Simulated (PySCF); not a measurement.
Gas-phase reaction: CdCl₂ → Cd + Cl₂

Energies from PySCF, thermal terms from the rigid-rotor harmonic-oscillator model, ideal gas at 1 bar. † marks an energy on the PBE0/def2-TZVP geometry and frequencies; other levels use their own. All species are closed-shell singlets. Cd: scalar-relativistic def2 core potential, no spin-orbit coupling.

PBE/def2-SVP gives ΔH°(298 K) = 306 kJ.

### Question
What do ωB97M-V/def2-TZVP†, LDA/def2-TZVP†, HF/def2-TZVP† give?

### Answer
ωB97M-V/def2-TZVP†: 323 kJ; LDA/def2-TZVP†: 304 kJ; HF/def2-TZVP†: 346 kJ. For scale, ΔH°(298 K) is 306 kJ at this level, 323 kJ at ωB97M-V/def2-TZVP†, and runs from 252 to 351 kJ over the 17 levels computed († marks an energy on the PBE0/def2-TZVP geometry).
